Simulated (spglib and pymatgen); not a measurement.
NiTeSe in P3m1

Space group P3m1 (No. 156); a = b = 3.7194 Å, c = 5.1568 Å, α = β = 90.00°, γ = 120.00°

| atom | site | symmetry | x | y | z |
|---|---|---|---|---|---|
| Ni | 1a | 3m. | 0.0000 | 0.0000 | 0.0129 |
| Te | 1c | 3m. | 0.6667 | 0.3333 | 0.7493 |
| Se | 1b | 3m. | 0.3333 | 0.6667 | 0.2378 |

Task: Do the factor-group analysis of the Γ-point phonons.

Result: Point group 3m, 3 atoms in the primitive cell, 9 modes. Γ = 3A1 + 3E. Acoustic: A1 + E. IR active: 2A1 + 2E. Raman active: 2A1 + 2E. Silent: none. (Labels as in phonopy's character tables, standard setting.)

Structure: Materials Project mp-1220035, relaxed with DFT. (spglib and pymatgen; tolerance 0.01 Å.)
